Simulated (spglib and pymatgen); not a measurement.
Space group C2/c (No. 15); a = 8.191 Å, b = 9.393 Å, c = 8.269 Å, α = 90.00°, β = 98.61°, γ = 90.00°

```json
[
 {"atom": "Hg", "site": "8f", "symmetry": "1", "x": "0.2762", "y": "0.1330", "z": "0.3424"},
 {"atom": "As", "site": "8f", "symmetry": "1", "x": "0.3722", "y": "0.4393", "z": "0.0177"},
 {"atom": "As", "site": "4e", "symmetry": "2", "x": "0.0000", "y": "0.2042", "z": "0.7500"},
 {"atom": "Br", "site": "4e", "symmetry": "2", "x": "0.0000", "y": "0.3650", "z": "0.2500"}
]
```

List all atoms of the conventional cell.

24 atoms, in fractional coordinates:

```csv
atom,x,y,z
Hg,0.2238,0.3670,0.6576
Hg,0.2238,0.6330,0.1576
Hg,0.2762,0.1330,0.3424
Hg,0.2762,0.8670,0.8424
Hg,0.7238,0.1330,0.1576
Hg,0.7238,0.8670,0.6576
Hg,0.7762,0.3670,0.8424
Hg,0.7762,0.6330,0.3424
As,0.1278,0.0607,0.9823
As,0.1278,0.9393,0.4823
As,0.3722,0.4393,0.0177
As,0.3722,0.5607,0.5177
As,0.6278,0.4393,0.4823
As,0.6278,0.5607,0.9823
As,0.8722,0.0607,0.5177
As,0.8722,0.9393,0.0177
As,0.0000,0.2042,0.7500
As,0.0000,0.7958,0.2500
As,0.5000,0.2958,0.2500
As,0.5000,0.7042,0.7500
Br,0.0000,0.3650,0.2500
Br,0.0000,0.6350,0.7500
Br,0.5000,0.1350,0.7500
Br,0.5000,0.8650,0.2500
```

Coordinates from mp-28899 of the Materials Project (computed, not measured). Analysis: spglib and pymatgen, 0.01 Å.
